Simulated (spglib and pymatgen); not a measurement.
## YbCrO3 in Pnma

Space group Pnma (No. 62); a = 5.4563 Å, b = 7.4593 Å, c = 5.2425 Å, α = β = γ = 90.00°

```
atom  site  symmetry       x       y       z
----  ----  --------  ------  ------  ------
Yb      4c       .m.  0.4435  0.2500  0.0126
Cr      4a        -1  0.0000  0.0000  0.0000
O       8d         1  0.2000  0.0432  0.2931
O       4c       .m.  0.0238  0.2500  0.9164
```

Question: Decompose the zone-centre vibrations into irreducible representations and say which are IR or Raman active.

Answer: Point group mmm, 20 atoms in the primitive cell, 60 modes. Γ = 7Ag + 5B1g + 7B2g + 5B3g + 8Au + 10B1u + 8B2u + 10B3u. Acoustic: B1u + B2u + B3u. IR active: 9B1u + 7B2u + 9B3u. Raman active: 7Ag + 5B1g + 7B2g + 5B3g. Silent: 8Au. (Labels as in phonopy's character tables, standard setting.)

The structure is the DFT-relaxed one (GGA, GGA+U or r2SCAN) of Materials Project entry mp-1207582. By spglib and pymatgen, symprec 0.01 Å.
